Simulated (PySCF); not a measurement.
Gas-phase reaction: 2 SbF₃ + 3 Cl₂ = 2 SbCl₃ + 3 F₂

Energies from PySCF, thermal terms from the rigid-rotor harmonic-oscillator model, ideal gas at 1 bar. † marks an energy on the PBE0/def2-TZVP geometry and frequencies; other levels use their own. MP2 freezes the core. All species are closed-shell singlets. Sb: scalar-relativistic def2 core potential, no spin-orbit coupling. MP2 isn't extrapolated to the basis-set limit.

MP2/def2-SVP† gives ΔH°(298 K) = 939 kJ.

What do M06-2X/def2-TZVP†, PBE/def2-SVP, BLYP/def2-TZVP† give?

M06-2X/def2-TZVP†: 1080 kJ; PBE/def2-SVP: 809 kJ; BLYP/def2-TZVP†: 992 kJ. For scale, ΔH°(298 K) is 939 kJ at this level, 1019 kJ at ωB97M-V/def2-TZVP†, and runs from 809 to 1099 kJ over the 18 levels computed.
